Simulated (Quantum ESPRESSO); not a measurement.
Field gradients of Cs3TlF6 from a PBE PAW density (pw.x of a modified build of Quantum ESPRESSO, JTH datasets) with the all-electron reconstruction of Petrilli and co-workers. The input of pw.x:

```
&CONTROL
  calculation = 'scf'
  prefix = 'x'
  pseudo_dir = './pseudo'
  outdir = './out'
  tprnfor = .true.
/
&SYSTEM
  ibrav = 0
  nat = 10
  ntyp = 3
  ecutwfc = 45
  ecutrho = 180
  occupations = 'fixed'
  nbnd = 45
/
&ELECTRONS
  conv_thr = 1e-11
/
ATOMIC_SPECIES
Cs 132.905 Cs.GGA_PBE-JTH.UPF
Tl 204.380 Tl.GGA_PBE-JTH.UPF
F 18.998 F.GGA_PBE-JTH.UPF
CELL_PARAMETERS angstrom
   -3.429860000000     3.429860000000     5.168630000000
    3.429860000000    -3.429860000000     5.168630000000
    3.429860000000     3.429860000000    -5.168630000000
ATOMIC_POSITIONS crystal
Cs     0.500000000000     0.500000000000     0.000000000000
Cs     0.250000000000     0.750000000000     0.500000000000
Cs     0.750000000000     0.250000000000     0.500000000000
Tl     0.000000000000     0.000000000000     0.000000000000
F      0.689180000000     0.000000000000     0.689180000000
F      0.310820000000     0.000000000000     0.310820000000
F     -0.000000000000     0.310820000000     0.310820000000
F      0.000000000000     0.689180000000     0.689180000000
F      0.779210000000     0.779210000000     0.000000000000
F      0.220790000000     0.220790000000     0.000000000000
K_POINTS automatic
5 5 5 0 0 0
```
The geometry is a computed Materials Project entry, not a measured one. It is Cs3TlF6 in I4/mmm; whether this form has been observed was not checked. Stability against distortions was not tested. Forces on the atoms reach 0.22 eV/Å at this level.

Vzz is the sum of three terms, each taken along its main axis: the smooth valence density, the ions (nucleus and frozen core) with the augmentation charges of all other spheres, and the all-electron minus smooth density in the atom's own sphere. The split hangs on the datasets.  Cores are frozen. Against all-electron runs on small test molecules, this scheme's |Vzz| missed by −6 to +4 % (−29 % in KF) on F. Cs, Tl had no test against all-electron runs. Spin–orbit coupling is left out, a limit on Cs, Tl.

```tsv
site	smooth valence density	ions and other spheres	own sphere	Vzz (a.u.)
Cs1 (atom 1)	-0.034	0.032	(withheld)	(withheld)
Cs2 (atoms 2, 3)	-0.116	0.111	(withheld)	(withheld)
Tl (atom 4)	0.080	-0.080	(withheld)	(withheld)
F1 (atoms 5, 6, 7, 8)	-0.075	0.251	(withheld)	(withheld)
F2 (atoms 9, 10)	-0.071	0.195	(withheld)	(withheld)
```

### Question
Fill in the missing entries.

### Answer

- Cs1 (atom 1), own sphere: -0.994
- Cs1 (atom 1), Vzz (a.u.): -0.997
- Cs2 (atoms 2, 3), own sphere: -1.782
- Cs2 (atoms 2, 3), Vzz (a.u.): -1.787
- Tl (atom 4), own sphere: 2.265
- Tl (atom 4), Vzz (a.u.): 2.265
- F1 (atoms 5, 6, 7, 8), own sphere: 0.803
- F1 (atoms 5, 6, 7, 8), Vzz (a.u.): 0.979
- F2 (atoms 9, 10), own sphere: 0.567
- F2 (atoms 9, 10), Vzz (a.u.): 0.691
